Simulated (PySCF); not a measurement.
Gas-phase reaction: SiH₄ + Ge₃H₈ → H₃SiGeH₃ + 2 GeH₃

Computed with PySCF and rigid-rotor harmonic-oscillator thermochemistry at 1 bar. † marks an energy on the PBE0/def2-TZVP geometry and frequencies. MP2 freezes the core. Open shells (unrestricted): GeH₃ (multiplicity 2); the rest are closed-shell singlets. Ge: all electrons, no relativistic terms. GeH₃: computed as isolated molecules; such fragments, hydroxides, amides, oligomers or adducts are transient or little studied in the gas. MP2 isn't extrapolated to the basis-set limit; its ΔH°(298 K) is 300.8 kJ in def2-SVP and 325.0 kJ in def2-TZVPP. The harmonic model lacks anharmonicity and excited electronic states, which grow with temperature; levels with a mode under 35 cm⁻¹ are left out. Internal rotation in Ge₃H₈, H₃SiGeH₃ is treated as a harmonic vibration of one conformer, which makes the entropy rough.

ΔH° and ΔS° at 298 K: BLYP/def2-TZVP† 283 kJ, 161 J/K; HF/def2-TZVP† 223 kJ, 161 J/K; M06-2X/def2-TZVP† 285 kJ, 161 J/K; MP2/def2-SVP† 301 kJ, 161 J/K; PBE0/def2-QZVP† 297 kJ, 161 J/K; LDA/def2-TZVP† 344 kJ, 161 J/K.

### Question
With the heat capacities included, give log10 K (1 bar) at 500, 1000, 1200, 1800, 2500 K from BLYP/def2-TZVP†, HF/def2-TZVP†, M06-2X/def2-TZVP†, MP2/def2-SVP†, PBE0/def2-QZVP†, LDA/def2-TZVP†.

### Answer
| T (K) | BLYP/def2-TZVP† | HF/def2-TZVP† | M06-2X/def2-TZVP† | MP2/def2-SVP† | PBE0/def2-QZVP† | LDA/def2-TZVP† |
|---|---|---|---|---|---|---|
| 500 | -21.2 | -14.9 | -21.4 | -23.1 | -22.7 | -27.6 |
| 1000 | -6.6 | -3.5 | -6.7 | -7.5 | -7.3 | -9.8 |
| 1200 | -4.2 | -1.6 | -4.3 | -5.0 | -4.8 | -6.9 |
| 1800 | -0.3 | 1.4 | -0.4 | -0.8 | -0.7 | -2.1 |
| 2500 | 1.8 | 3.0 | 1.8 | 1.4 | 1.5 | 0.5 |
